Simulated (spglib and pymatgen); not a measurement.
Space group P6₃/mmc (No. 194); a = b = 6.459 Å, c = 5.131 Å, α = β = 90.00°, γ = 120.00°

| atom | site | symmetry | x | y | z |
|---|---|---|---|---|---|
| Zr | 6h | mm2 | 0.1673 | 0.3346 | 0.2500 |
| Hf | 2d | -6m2 | 0.6667 | 0.3333 | 0.2500 |

Task: Expand the sites to the full conventional cell.

Result: 8 atoms, in fractional coordinates:

| atom | x | y | z |
|---|---|---|---|
| Zr | 0.1673 | 0.3346 | 0.2500 |
| Zr | 0.1673 | 0.8327 | 0.2500 |
| Zr | 0.3346 | 0.1673 | 0.7500 |
| Zr | 0.6654 | 0.8327 | 0.2500 |
| Zr | 0.8327 | 0.1673 | 0.7500 |
| Zr | 0.8327 | 0.6654 | 0.7500 |
| Hf | 0.3333 | 0.6667 | 0.7500 |
| Hf | 0.6667 | 0.3333 | 0.2500 |

Coordinates from mp-1184723 of the Materials Project (computed, not measured). By spglib and pymatgen, symprec 0.01 Å.
